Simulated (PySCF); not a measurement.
Gas-phase reaction: B2O2 + 4 OH + H2 → 2 B(OH)3

Method: PySCF energies plus ideal-gas RRHO corrections (1 bar). † marks an energy on the PBE0/def2-TZVP geometry and frequencies; other levels use their own. MP2 freezes the core. Open shells (unrestricted): OH (multiplicity 2); the rest are closed-shell singlets. Spin-orbit splitting is ignored; it lowers the true energy and changes the entropy of OH. MP2 isn't extrapolated to the basis-set limit.

MP2/def2-TZVPP† gives ΔH°(298 K) = -1756 kJ.

Problem. What do PBE/def2-SVP, M06-2X/def2-TZVP†, LDA/def2-TZVP† give?

Solution. PBE/def2-SVP: -1761 kJ; M06-2X/def2-TZVP†: -1752 kJ; LDA/def2-TZVP†: -2035 kJ. For scale, ΔH°(298 K) is -1756 kJ at this level, -1701 kJ at ωB97M-V/def2-TZVP†, and runs from -2035 to -1290 kJ over the 20 levels computed.
